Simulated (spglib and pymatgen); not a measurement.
## LiHF2 in R-3m

```cif
data_H3F6Li3
_chemical_formula_sum 'Li3 H3 F6'
_space_group_name_H-M_alt 'R-3m :H'
_space_group_IT_number 166
_space_group_name_Hall '-R 3 2"'
_cell_length_a 2.93397
_cell_length_b 2.93397
_cell_length_c 13.10007
_cell_angle_alpha 90.000
_cell_angle_beta 90.000
_cell_angle_gamma 120.000
loop_
_atom_site_label
_atom_site_type_symbol
_atom_site_symmetry_multiplicity
_atom_site_Wyckoff_symbol
_atom_site_fract_x
_atom_site_fract_y
_atom_site_fract_z
_atom_site_occupancy
Li1 Li 3 a 0.00000 0.00000 0.00000 1
H1 H 3 b 0.00000 0.00000 0.50000 1
F1 F 6 c 0.00000 0.00000 0.41331 1
```

Problem. How many optical modes are there at Γ, of which symmetry, and which show in IR and Raman spectra?

Solution. Point group -3m, 4 atoms in the primitive cell, 12 modes. Γ = A1g + Eg + 3A2u + 3Eu. Acoustic: A2u + Eu. IR active: 2A2u + 2Eu. Raman active: A1g + Eg. Silent: none. (Labels as in phonopy's character tables, standard setting.)

Problem. Which tensor components does the point group allow?

Solution. Point group: -3m
Centre of inversion: yes
Chiral (Sohncke) group: no
Spontaneous polarisation: forbidden
Dielectric tensor: 2 independent; non-zero ε11, ε22, ε33
Piezoelectric tensor: all zero
Elastic tensor: 6 independent; non-zero C11, C12, C13, C14, C22, C23, C24, C33, C44, C55, C56, C66

(Cartesian frame: a along x, b in the xy plane; Voigt indices.)

Coordinates from mp-24199 of the Materials Project (computed, not measured). (spglib and pymatgen; tolerance 0.01 Å.)
